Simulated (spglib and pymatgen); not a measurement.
Space group P-1 (No. 2); a = 4.439 Å, b = 7.252 Å, c = 9.287 Å, α = 68.32°, β = 80.76°, γ = 82.76°

| atom | site | symmetry | x | y | z |
|---|---|---|---|---|---|
| Te | 2i | 1 | 0.1620 | 0.5049 | 0.1498 |
| Pd | 2i | 1 | 0.2640 | 0.2515 | 0.0040 |
| I | 2i | 1 | 0.3567 | 0.0333 | 0.8115 |
| I | 2i | 1 | 0.1994 | 0.7055 | 0.5720 |

### Question
Which reflections appear in the electron diffraction pattern down [111]?

### Answer
one of each Friedel pair, out to 0.79 1/Å (kinematic intensities, thin crystal, no double diffraction; above 0.5 % of the strongest):

| hkl | g (1/Å) | d (Å) | I (%) |
|---|---|---|---|
| 0 1 -1 | 0.219 | 4.557 | 3.2 |
| 1 0 -1 | 0.269 | 3.711 | 23 |
| 1 -1 0 | 0.282 | 3.548 | 62 |
| 1 1 -2 | 0.403 | 2.484 | 43 |
| 0 2 -2 | 0.439 | 2.278 | 100 |
| 2 -1 -1 | 0.506 | 1.977 | 11 |
| 2 0 -2 | 0.539 | 1.855 | 13 |
| 2 -2 0 | 0.564 | 1.774 | 11 |
| 1 2 -3 | 0.590 | 1.695 | 34 |
| 1 -3 2 | 0.618 | 1.618 | 9.3 |
| 2 1 -3 | 0.649 | 1.541 | 31 |
| 0 3 -3 | 0.658 | 1.519 | 2.1 |
| 2 -3 1 | 0.690 | 1.449 | 5.9 |
| 3 -1 -2 | 0.760 | 1.316 | 33 |
| 3 -2 -1 | 0.773 | 1.293 | 7.4 |
| 1 3 -4 | 0.794 | 1.260 | 58 |

Coordinates from mp-573321 of the Materials Project (computed, not measured). Analysis: spglib and pymatgen, 0.01 Å.
